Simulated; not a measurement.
HgTe in P6₃mc

Space group P6₃mc (No. 186); a = b = 4.697 Å, c = 7.711 Å, α = β = 90.00°, γ = 120.00°

| atom | site | symmetry | x | y | z |
|---|---|---|---|---|---|
| Hg | 2b | 3m. | 0.6667 | 0.3333 | 0.0000 |
| Te | 2b | 3m. | 0.3333 | 0.6667 | 0.1252 |

**Question.** Do the factor-group analysis of the Γ-point phonons.

**Answer.** Point group 6mm, 4 atoms in the primitive cell, 12 modes. Γ = 2A1 + 2B1 + 2E1 + 2E2. Acoustic: A1 + E1. IR active: A1 + E1. Raman active: A1 + E1 + 2E2. Silent: 2B1. (Labels as in phonopy's character tables, standard setting.)

Cell and atoms are relaxed ones (PBE, not spin-polarised, no dispersion term). These elements were put into this structure type; it need not be a real phase. By spglib and pymatgen, symprec 0.01 Å.
